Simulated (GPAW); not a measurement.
A self-consistent single point of a sheet of PtS2 (3 atoms in the cell) with GPAW.

Computed with LDA (Perdew-Wang 92), GPAW PAW datasets LDA (gpaw-data 1.0.1) (plane waves; GPAW 25.7.0).

```
CELL_PARAMETERS angstrom
      3.43474     0.00000     0.00000
     -1.71737     2.97457     0.00000
      0.00000     0.00000    16.79262
ATOMIC_POSITIONS crystal
  Pt 0.98364 0.99940 0.49985
  S  0.33761 0.65825 0.58182
  S  0.67876 0.34236 0.41833
```

Reference input (self-consistent single point, DFT PBE, plane waves, GPAW PAW datasets PBE (gpaw-data 1.0.1)): mode = pw; ecut = 600 eV; xc = PBE; kpts = 8 8 1; mesh shift (steps) = 0 0 0; occupations.name = methfessel-paxton; occupations.width = 0.272 eV; occupations.order = 0; nbands = -11; convergence.density = 1e-05 e/electron; convergence.energy = 1e-05 eV/electron; symmetry.symmorphic = false. This run's input differs from it in these lines:

```diff
@@ -14,7 +14,7 @@
 calc = GPAW(mode=PW(600),
-            xc='PBE',
+            xc='LDA',
             kpts={'size': (8, 8, 1), 'gamma': True},
             occupations={'name': 'methfessel-paxton', 'width': 0.272, 'order': 0},
-            nbands=-11,
-            convergence={'density': 1e-05, 'energy': 1e-05},
+            nbands=-8,
+            convergence={'density': 1e-05, 'energy': 1e-05, 'bands': -6},
             symmetry={'symmorphic': False, 'tolerance': 0.0005},
```

Its files differ too (potentials: GPAW PAW datasets LDA (gpaw-data 1.0.1)).

Output (repeated stretches shortened):

```
     iter     time        total  log10-change:
                         energy   eigst   dens
iter:   1 --:--:--   -19.456633   +0.50
iter:   2 --:--:--   -19.082089   -0.59  -1.27
iter:   3 --:--:--   -18.310661   -1.11  -1.32
iter:   4 --:--:--   -18.230525   -1.87  -1.45
iter:   5 --:--:--   -18.152231   -1.65  -1.53
iter:   6 --:--:--   -18.166890   -2.24  -1.87
iter:   7 --:--:--   -18.097454   -2.14  -1.91
iter:   8 --:--:--   -18.096427   -3.13  -2.49
iter:   9 --:--:--   -18.096568   -3.61  -2.77
iter:  10 --:--:--   -18.096489c  -4.05  -2.93
iter:  11 --:--:--   -18.096231   -3.81  -2.96
   [... lines left out ...]
iter:  14 --:--:--   -18.096161c  -5.26  -3.58
iter:  15 --:--:--   -18.096141c  -5.24  -3.58
iter:  16 --:--:--   -18.096140c  -5.92  -3.92
iter:  17 --:--:--   -18.096140c  -6.29  -4.05
iter:  18 --:--:--   -18.096139c  -6.40  -4.08
iter:  19 --:--:--   -18.096139c  -6.81  -4.26
iter:  20 --:--:--   -18.096139c  -7.06  -4.27
iter:  21 --:--:--   -18.096139c  -7.21  -4.37
iter:  22 --:--:--   -18.096139c  -7.32  -4.53
iter:  23 --:--:--   -18.096139c  -7.59c -4.73
iter:  24 --:--:--   -18.096139c  -7.98c -4.87
iter:  25 --:--:--   -18.096139c  -8.35c -4.91
iter:  26 --:--:--   -18.096139c  -8.49c -5.26c
Converged after 26 iterations.

Dipole moment: (1.181647, 0.038891, -0.000472) |e|*Ang

Energy contributions relative to reference atoms: (reference = -521745.916756)

Kinetic:         -4.433094
Potential:       +0.813469
External:        +0.000000
XC:             -14.110515
Entropy (-ST):   -0.000105
Local:           -0.365947
SIC:             +0.000000
--------------------------
Free energy:    -18.096191
Extrapolated:   -18.096139

Showing only first 2 kpts
 Kpt  Band  Eigenvalues  Occupancy
  0    12     -2.29547    1.99997
  0    13     -2.20023    1.99977
  0    14      0.55352    0.00000
  0    15      0.69460    0.00000

  1    12     -2.39950    2.00000
  1    13     -2.09515    1.99832
  1    14     -0.12066    0.00000
  1    15      0.34889    0.00000

Fermi level: -1.49088

Gap: 1.242 eV
Transition (v -> c):
   [... lines left out ...]
Direct gap: 1.616 eV
Transition at: (s=0, k=2, n=13, [0.00, 0.25, 0.00])
Energy (eV): -18.096139

Forces in eV/Ang:
  0 Pt    1.24919    0.04904    0.05376
  1 S    -0.63346    0.13995   -1.44793
  2 S    -0.61575   -0.18899    1.39414

Stress tensor:
     0.008679    -0.000071     0.000170
    -0.000071     0.006069    -0.002640
     0.000170    -0.002640     0.022941
Stress (GPa, Voigt): [ 1.3906  0.9723  3.6756 -0.423   0.0272 -0.0113]
```

The run converged in 26 iterations. GPAW prints stress with tension positive. Against the reference run the largest force goes from 1.335 to 1.587 eV/Å.

The starting cell was generated: these elements placed on a structure prototype, without a prior relaxation; it need not be a known phase or ordering of this composition. Its atoms were displaced at random. Spin-orbit coupling is off. Forces in this geometry exceed 1 eV/Å.

Cost on one core of a shared machine: roughly 50 s.
